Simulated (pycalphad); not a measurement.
**Phase fractions of Mg-2.42Cr-4.05Zn (at.%)**

Source of the numbers: pycalphad with the COST 507 light-alloy database (1999); pressure 1 atm. No gas phase is included, though pure Mg and Zn would boil below 1450 K. The database dates from 1999; later assessments differ in places, in temperatures and in the compounds included. Not assessed as a whole: an extrapolation from subsystems, which can miss ternary compounds. Phase fractions are per mole of atoms.

```
T (K)  LIQUID  BCC_A2  HCP_A3  MG7ZN3   MGZN
-----  ------  ------  ------  ------  -----
1450    0.976   0.024       -       -      -
1400    0.976   0.024       -       -      -
1350    0.976   0.024       -       -      -
1300    0.976   0.024       -       -      -
1250    0.976   0.024       -       -      -
1200    0.976   0.024       -       -      -
1150    0.976   0.024       -       -      -
1100    0.976   0.024       -       -      -
1050    0.976   0.024       -       -      -
1000    0.976   0.024       -       -      -
950     0.976   0.024       -       -      -
900     0.976   0.024       -       -      -
850     0.419   0.024   0.557       -      -
800     0.223   0.024   0.753       -      -
750     0.138   0.024   0.838       -      -
700     0.090   0.024   0.886       -      -
650     0.060   0.024   0.916       -      -
600         -   0.024   0.922   0.054      -
550         -   0.024   0.935       -  0.041
500         -   0.024   0.924       -  0.052
450         -   0.024       ?       -      ?
400         -   0.024   0.908       -  0.068
350         -   0.024   0.903       -  0.073
```

Some entries are withheld; supply them.


- 450, HCP_A3: 0.915
- 450, MGZN: 0.061

Database names, with the compositions (at.%) that they take in these runs: MG7ZN3: Mg 72 Zn 28; MGZN: Zn 52 Mg 48. BCC_A2 is bcc; HCP_A3 is hcp.
